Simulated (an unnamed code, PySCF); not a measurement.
Here is a job for the unnamed code.
Input for the unnamed code:
```yaml
crystal:
  periodic: [false, false, false]
  atoms:
    - {symbol: F, position_ang: [-1.66535810, 1.18875203, -0.23640787]}
    - {symbol: C, position_ang: [-1.18219702, -0.02355094, -0.03090795]}
    - {symbol: F, position_ang: [-1.66741670, -0.47662579, 1.11129972]}
    - {symbol: F, position_ang: [-1.60546198, -0.81050249, -1.00399960]}
    - {symbol: I, position_ang: [0.97240214, 0.01937154, 0.02542297]}
basis:
  gaussian:
    orbitals: def2-SVP
hamiltonian:
  xc: b3lyp
accuracy: high
```

Question: Convert this to an input for PySCF.

Answer: This is not unique; one that fits is 
```python
from pyscf import gto, scf, dft

mol = gto.M(
    atom='''
F    -1.66535810    1.18875203   -0.23640787
C    -1.18219702   -0.02355094   -0.03090795
F    -1.66741670   -0.47662579    1.11129972
F    -1.60546198   -0.81050249   -1.00399960
I     0.97240214    0.01937154    0.02542297
''',
    basis='def2-svp',
    ecp={'I': 'def2-svp'},
    verbose=4,
)

mf = dft.RKS(mol)
mf.xc = 'b3lyp'
mf.grids.atom_grid = (99, 590)
mf.grids.prune = None
mf.kernel()
```

Both were run: the unnamed code gave -635.154648 Eh and PySCF -635.154648 Eh, 0.000 mEh apart.
